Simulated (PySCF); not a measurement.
Computed with PBE0-D4/def2-TZVP run with PySCF. Gas-phase values, no solvent. One relaxed conformer stands for a flexible species; it need not be the lowest. Delta-SCF ions had no search for a lower state. Excitations are Tamm–Dancoff values on a coarser integration grid. The basis has no diffuse functions, so Rydberg states are missing or too high.

Reference species (SMILES): `BC(/C=C\N)=C` (neutral, multiplicity 1).

```json
{
 "brightest of the four lowest singlets (TDA)": "5.23 eV",
 "LUMO": "-1.76 eV",
 "vertical ionisation energy (Delta-SCF)": "7.60 eV",
 "T1 excitation (TDA)": "2.14 eV"
}
```

Changed species: `B/C=C/C=C/N`.

Give the shifts of the brightest of the four lowest singlets (TDA), LUMO, vertical ionisation energy (Delta-SCF) and T1 excitation (TDA).

the brightest of the four lowest singlets (TDA) decreases by 0.56 eV, to 4.67 eV; the LUMO increases by 0.26 eV, to -1.50 eV; the vertical ionisation energy (Delta-SCF) rises by 0.16 eV, to 7.76 eV; the T1 excitation (TDA) rises by 0.30 eV, to 2.44 eV.
